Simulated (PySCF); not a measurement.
Gas-phase reaction: 3 Al2H6 + 4 C3H6 (propylene) → 6 AlH(CH3)2

Method: PySCF energies plus ideal-gas RRHO corrections (1 bar). † marks an energy on the PBE0/def2-TZVP geometry and frequencies; other levels use their own. MP2 freezes the core. 6-31G* has spherical d functions here. All species are closed-shell singlets. Al2H6, AlH(CH3)2: computed as isolated molecules; such fragments, hydroxides, amides, oligomers or adducts are transient or little studied in the gas. MP2 isn't extrapolated to the basis-set limit.

ωB97X-V/def2-TZVP† gives ΔH°(298 K) = -412 kJ.

Task: What do MP2/def2-TZVPP†, PBE0/def2-QZVP†, HF/6-31G* give?

Result: MP2/def2-TZVPP†: -449 kJ; PBE0/def2-QZVP†: -440 kJ; HF/6-31G*: -344 kJ. For scale, ΔH°(298 K) is -412 kJ at this level, -431 kJ at ωB97M-V/def2-TZVP†, and runs from -467 to -288 kJ over the 19 levels computed.
